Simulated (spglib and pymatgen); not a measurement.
CuSe2Br structure problem

The cell below is in an arbitrary setting: basis, origin, orientation and order of atoms are not standard.

```cif
data_Br4Cu4Se8
_chemical_formula_sum 'Br4 Cu4 Se8'
_space_group_name_H-M_alt 'P 1'
_space_group_IT_number 1
_cell_length_a 12.36842
_cell_length_b 9.26999
_cell_length_c 13.10732
_cell_angle_alpha 58.064
_cell_angle_beta 121.100
_cell_angle_gamma 66.647
loop_
_space_group_symop_operation_xyz
  'x, y, z'
loop_
_atom_site_label
_atom_site_type_symbol
_atom_site_fract_x
_atom_site_fract_y
_atom_site_fract_z
_atom_site_occupancy
Br1 Br 0.23020 0.02875 0.86839 1
Br2 Br 0.86128 0.21541 0.27401 1
Br3 Br 0.63792 0.43877 0.55065 1
Br4 Br 0.45356 0.80539 0.59175 1
Cu1 Cu 0.34312 0.63963 0.61814 1
Cu2 Cu 0.61938 0.36337 0.39440 1
Cu3 Cu 0.47210 0.88079 0.74800 1
Cu4 Cu 0.74836 0.60453 0.52426 1
Se1 Se 0.26777 0.32127 0.95499 1
Se2 Se 0.87197 0.60137 0.73733 1
Se3 Se 0.92867 0.54467 0.29403 1
Se4 Se 0.82371 0.92289 0.18741 1
Se5 Se 0.16281 0.69949 0.84837 1
Se6 Se 0.65775 0.93129 0.84497 1
Se7 Se 0.43373 0.31287 0.29743 1
Se8 Se 0.21951 0.64279 0.40507 1
```

**Question.** Find the space group, the conventional cell and the occupied Wyckoff positions.

**Answer.** Monoclinic, point group 2/m, Pearson symbol mP16; the primitive cell holds 16 atoms. Sites, in one of the equivalent choices of origin:

Space group P2₁/c (No. 14); a = 7.883 Å, b = 4.877 Å, c = 12.166 Å, α = γ = 90.00°, β = 114.97°

```
atom  site  symmetry       x       y       z
----  ----  --------  ------  ------  ------
Cu      4e         1  0.1851  0.3619  0.2496
Se      4e         1  0.3055  0.0283  0.1601
Se      4e         1  0.5788  0.1950  0.1618
Br      4e         1  0.0911  0.1117  0.3873
```

Coordinates from mp-29567 of the Materials Project (computed, not measured). By spglib and pymatgen, symprec 0.01 Å.
